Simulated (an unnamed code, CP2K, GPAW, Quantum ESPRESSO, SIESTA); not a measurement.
Code comparison for TaTi (P1, 2 atoms in the cell)

Self-consistent single point, at a second geometry (lattice scaled by 0.98). First geometry:

```yaml
crystal:
  lattice:
    - [1.63288, -2.29750, 0.00000]
    - [1.63288, 2.29750, 0.00000]
    - [0.00000, 0.00000, 4.68413]
  atoms:
    - { symbol: Ti, position: [0.49206, 0.48269, 0.49933] }
    - { symbol: Ta, position: [0.00794, 0.01731, 0.00068] }
```

Shared settings, as the unnamed code writes them: kpoints.mp_grid.grid = 8 8 5; scf.occupations.method = gaussian; scf.occupations.width = 0.0147 Ry. Potentials and cutoffs stand in the table.

```csv
code,model,ΔF from the first geometry (meV/atom),pressure (GPa),largest force (eV/Å),cutoff
Quantum ESPRESSO,"PBEsol, GBRV 1.5 ultrasoft (PBESOL) pseudopotentials",-0.4,4.79,0.338,50 Ry
unnamed code,"PBEsol, PAW files made with PBE",-0.1,4.97,0.337,default
CP2K,"PBEsol, GPW, DZVP-MOLOPT-SR-GTH basis, GTH-PBE potentials (GTH_POTENTIALS)",4.9,5.80,0.337,grid 600 Ry
GPAW,"PBEsol, GPAW PAW datasets PBEsol (made by gpaw-setup)",3.1,5.35,0.340,800 eV
SIESTA,"GGA PBEsol, numerical atomic orbitals DZP, PseudoDojo PBEsol standard norm-conserving potentials (rewritten from UPF to PSML)",-5.2,4.50,0.356,grid 350 Ry
```

On the unnamed code's run: spin-orbit coupling is off. Spin polarisation is off.

The spread over the programs that give each value: ΔF from the first geometry within 10.1 meV/atom; pressure within 1.30 GPa; largest force within 0.019 eV/Å.

CP2K and SIESTA use small atom-centred bases, whose incompleteness enters pressures, forces and empty levels differently from a plane-wave cutoff. The unnamed code's pressure is given at a fixed set of plane waves, as the other plane-wave codes print theirs; with its correction for the finite basis it is 5.01 GPa.

The starting cell comes from a database of computed structures (which also holds hypothetical and non-ambient phases and stackings), without a prior relaxation at this level. Its atoms were displaced at random from the sites of space group no. 65. For this run, on top of that: lattice scaled by 0.98.

Keys are those of the unnamed code.
